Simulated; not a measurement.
Whose spectrum is this?

Method: PBE, independent particles, with spin-orbit coupling, line width 0.1 eV (Gaussian); metals get a typed carrier damping. The response is along the first axis of the cell.

| E (eV) | Im ε |
| --- | --- |
| 0.50 | 151.41 |
| 1.00 | 40.27 |
| 1.50 | 44.46 |
| 2.00 | 13.82 |
| 2.50 | 8.23 |
| 3.00 | 4.51 |
| 3.50 | 2.81 |
| 4.00 | 1.84 |
| 4.50 | 1.28 |
| 5.00 | 0.92 |
| 5.50 | 0.68 |
| 6.00 | 0.51 |
| 6.50 | 0.38 |
| 7.00 | 0.29 |
| 7.50 | 0.23 |
| 8.00 | 0.19 |
| 8.50 | 0.16 |
| 9.00 | 0.13 |
| 9.50 | 0.11 |
| 10.00 | 0.09 |
| 10.50 | 0.08 |
| 11.00 | 0.06 |
| 11.50 | 0.06 |
| 12.00 | 0.05 |
| 12.50 | 0.05 |
| 13.00 | 0.04 |
| 13.50 | 0.04 |
| 14.00 | 0.10 |
| 14.50 | 0.33 |
| 15.00 | 0.38 |
| 15.50 | 0.45 |
| 16.00 | 0.46 |

Which of these systems gave the spectrum?
A. In (I4/mmm)
B. GaN (F-43m)
C. Ag (Fm-3m)
D. Sr2PH (R-3m)

A. In (I4/mmm): a metal, with a Drude term, main peak of the conductivity above 1 eV at 1.50 eV. The others: Ag (Fm-3m), a metal, with a Drude term, main peak of the conductivity above 1 eV at 13.40 eV; GaN (F-43m), least direct gap 1.71 eV, ε∞ = 6.09 along the first axis, strongest peak along the first axis at 9.02 eV; Sr2PH (R-3m), least direct gap 1.42 eV, ε∞ = 6.82 along the first axis, strongest peak along the first axis at 2.67 eV.

Cells made by substitution are models, which may or may not match a known phase.

Measured cost of this study's runs, whether or not they are used above (cutoff 420 eV), on shared hosts:

| run | level | formula | atoms | k-mesh | dense mesh | hardware | wall time |
| --- | --- | --- | --- | --- | --- | --- | --- |
| SCF and bands | PBE | In | 1 | 10×10×10 | – | 4 threads of Arm Neoverse V1 | 0.99 s |
| SCF and optical response | PBE, spin-orbit | In | 1 | 13×13×13 | 16×16×16 | 4 threads of Arm Neoverse V1 | 3.8 min |
| SCF and bands | PBE | Ag | 1 | 9×9×9 | – | 4 threads of Intel Xeon Platinum 8488C (Sapphire Rapids) | 1.8 s |
| SCF and optical response | PBE, spin-orbit | Ag | 1 | 12×12×12 | 14×14×14 | 4 threads of Intel Xeon Platinum 8488C (Sapphire Rapids) | 38 s |
| SCF and bands | PBE | GaN | 2 | 9×9×9 | – | 4 threads of Intel Xeon Platinum 8488C (Sapphire Rapids) | 0.57 s |
| SCF and optical response | PBE, spin-orbit | GaN | 2 | 9×9×9 | 10×10×10 | 4 threads of Intel Xeon Platinum 8488C (Sapphire Rapids) | 13 s |
| SCF and bands | PBE | Sr2PH | 4 | 6×6×6 | – | 2 threads of Arm Neoverse V1 | 5.2 s |
| SCF and optical response | PBE, spin-orbit | Sr2PH | 4 | 6×6×6 | 8×8×8 | 2 threads of Arm Neoverse V1 | 10 min |
